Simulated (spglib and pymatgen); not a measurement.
# Sc2Co3Si: one structure

A powder of Sc$_{2}$Co$_{3}$Si is hexagonal.

Simulated powder pattern, Cu Kα, λ = 1.54184 Å (kinematic, ideal powder, no thermal factors, no anomalous dispersion; the 18 strongest lines at most, above 1 %, up to 2θ = 90°):

| 2θ (°) | I/Imax (%) |
|---|---|
| 23.84 | 11 |
| 24.04 | 20 |
| 31.83 | 6.1 |
| 35.99 | 7.6 |
| 41.79 | 19 |
| 42.17 | 49 |
| 43.63 | 100 |
| 43.75 | 66 |
| 48.79 | 16 |
| 49.23 | 15 |
| 53.89 | 4.0 |
| 56.61 | 10 |
| 62.10 | 3.3 |
| 68.93 | 17 |
| 70.08 | 14 |
| 76.31 | 21 |
| 78.01 | 4.2 |
| 78.27 | 23 |

Index the lines and give the lattice centring and cell parameters.

Centring P, a = b = 4.991 Å, c = 7.403 Å, α = β = 90.00°, γ = 120.00°. Lines: 23.84° (1 0 -1 1), 24.04° (0002), 31.83° (1 0 -1 2), 35.99° (1 1 -2 0), 41.79° (2 0 -2 0), 42.17° (1 0 -1 3), 43.63° (2 0 -2 1), 43.75° (1 1 -2 2), 48.79° (2 0 -2 2), 49.23° (0004), 53.89° (1 0 -1 4), 56.61° (2 0 -2 3), 62.10° (2 1 -3 2), 68.93° (2 1 -3 3), 70.08° (3 0 -3 2), 76.31° (2 2 -4 0), 78.01° (2 1 -3 4), 78.27° (2 0 -2 5). The structure behind the pattern has space group P6₃/mmc (No. 194); the lines alone need not fix it.

Coordinates from mp-27319 of the Materials Project (computed, not measured). (spglib and pymatgen; tolerance 0.01 Å.)
